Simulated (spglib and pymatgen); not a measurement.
# SmAgO2: a form to analyse

A powder of SmAgO2 is hexagonal.

Simulated powder pattern, Fe Kα, λ = 1.93735 Å (kinematic, ideal powder, no thermal factors, no anomalous dispersion; the 18 strongest lines at most, above 1 %, up to 2θ = 90°):

| 2θ (°) | I/Imax (%) |
|---|---|
| 17.97 | 8.7 |
| 35.86 | 9.9 |
| 36.39 | 33 |
| 37.04 | 41 |
| 40.39 | 100 |
| 45.52 | 8.7 |
| 52.02 | 13 |
| 59.62 | 10.0 |
| 64.45 | 29 |
| 68.19 | 28 |
| 76.34 | 26 |
| 76.73 | 4.8 |
| 77.30 | 4.3 |
| 77.70 | 4.8 |
| 78.88 | 16 |
| 82.42 | 1.9 |
| 87.33 | 3.3 |
| 88.27 | 3.2 |

**Question.** What lattice and cell parameters give these lines?

**Answer.** Centring P, a = b = 3.633 Å, c = 12.408 Å, α = β = 90.00°, γ = 120.00°. Lines: 17.97° (0002), 35.86° (1 0 -1 0), 36.39° (0004), 37.04° (1 0 -1 1), 40.39° (1 0 -1 2), 45.52° (1 0 -1 3), 52.02° (1 0 -1 4), 59.62° (1 0 -1 5), 64.45° (1 1 -2 0), 68.19° (1 0 -1 6), 76.34° (1 1 -2 4), 76.73° (2 0 -2 1), 77.30° (0008), 77.70° (1 0 -1 7), 78.88° (2 0 -2 2), 82.42° (2 0 -2 3), 87.33° (2 0 -2 4), 88.27° (1 0 -1 8). The structure behind the pattern has space group P6₃/mmc (No. 194); the lines alone need not fix it.

Coordinates from mp-754110 of the Materials Project (computed, not measured). Analysis: spglib and pymatgen, 0.01 Å.
